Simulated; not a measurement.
In doubt: masses and optical values from hybrid runs of this build are listed as unsure (in some of the runs), which bears on the screening that GW takes from such a start.

The crystal is Ti2CO2/Ti2CO2 (MXene bilayer).

The cell holds 10 atoms: 2 C, 4 Ti and 4 O. Cell: a = 2.985 Å, b = 2.985 Å, c = 45.500 Å, α = 90.0°, β = 90.0°, γ = 120.0°. Regions: layer 1 (Ti2CO2), 5 atoms (1 C, 2 Ti and 2 O); layer 2 (Ti2CO2), 5 atoms (1 C, 2 Ti and 2 O). Vacuum lies along c.

```xyz
10
Lattice="2.9853 0.0000 0.0000 -1.4927 2.5854 0.0000 0.0000 0.0000 45.5000" Properties=species:S:1:pos:R:3
C     0.0000    0.0000   19.3817
Ti    0.0000    1.7236   20.6743
Ti    1.4927    0.8618   18.0905
O     1.4927    0.8618   21.5702
O     0.0000    1.7236   17.1820
C     1.4927    0.8618   26.1180
Ti    0.0000    1.7236   27.4093
Ti    0.0000    0.0000   24.8274
O     0.0000    0.0000   28.3180
O     0.0000    1.7236   23.9254
```

The structure was relaxed with PBEsol-D3(BJ). The runs that relaxed it are not among those shown.

Gaps computed with an electronic-structure code without a self-energy: HSE06 0.82 eV.

Q: What gap should G0W0 on HSE06 give (6×6×1 mesh, 151 empty bands, screening to 33 eV, PAW set soft_1 files)?

About 0.91 eV: on its mesh the run moves the gap from 0.82 eV by +0.09 eV. Bands and cutoff are finite, so the gap is not at the basis limit. The miss can reach some tenths of an eV and take either sign; the mesh is an error of its own. Mesh or cutoff lie under what a gap needs, so these runs test behaviour and cost; their gaps are not to be quoted. The mesh in the plane is coarse for a sheet; gap and any exciton binding can still move on denser ones.

Measured cost of this study's runs, whether or not they are used above (HSE06, Ti2CO2, 10 atoms, k-mesh 6×6×1, cutoff 420 eV), all on 4 threads of Arm Neoverse V1, shared host:

| run | empty bands | screening cutoff | frequencies | wall time |
| --- | --- | --- | --- | --- |
| SCF and bands | – | – | – | 3 min |
| G0W0 | 151 | 33 eV | contour deformation | 7.1 min |

[Paths, hosts, dates, memory and timing lines, banners, echoed tables and standing remarks are left out of the program output.]

[Logs are printed without paths, hosts, clocks, repeated set-up lines and the standing remarks that a program may print on its own settings, such as how far it seeks lower states.]

[Runs of the session that timed out or met a known fault of the program may be left out.]

[Cells called generated may have been cut or substituted from an entry of the Crystallography Open Database or the Materials Project.]

[Hosts, paths, dates, database ids (printed as entryN), source tags and the programs' standing remarks are cut or masked in the printed files.]
